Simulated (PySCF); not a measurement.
H3AlF2O2SSi, SMILES [S]([SiH](F)F)[Al]([OH])[OH] (PBE0/def2-SVP optimised geometry):

```
10

Si    -0.730    -0.378     0.000
F     -1.175    -1.016    -1.412
F     -1.283     1.139     0.000
S      1.389    -0.378     0.000
Al     1.581     0.833     1.807
O      0.194     0.775     2.769
O      2.958     1.719     2.218
H     -1.389    -1.139     1.074
H     -0.045     1.314     3.524
H      3.751     1.858     1.700
```

Calculation: PBE0/def2-TZVP in PySCF.

Q: What are the frontier orbital energies and the dipole moment?

A: HOMO-2 -9.57 eV, HOMO-1 -9.31 eV, HOMO -8.20 eV, LUMO -0.79 eV, LUMO+1 0.00 eV; dipole moment 2.96 D.

On the same geometry PySCF 2.14.0 with PBE/def2-TZVP gives HOMO-2 -7.99 eV, HOMO-1 -7.80 eV, HOMO -6.94 eV, LUMO -1.64 eV, LUMO+1 -0.80 eV; dipole moment 2.87 D.

Meta-Löwdin charges at PBE0/def2-TZVP: Si1 1.27, F2 -0.50, F3 -0.50, S4 -0.45, Al5 1.12, O6 -0.78, O7 -0.78, H8 -0.11, H9 0.36, H10 0.36.
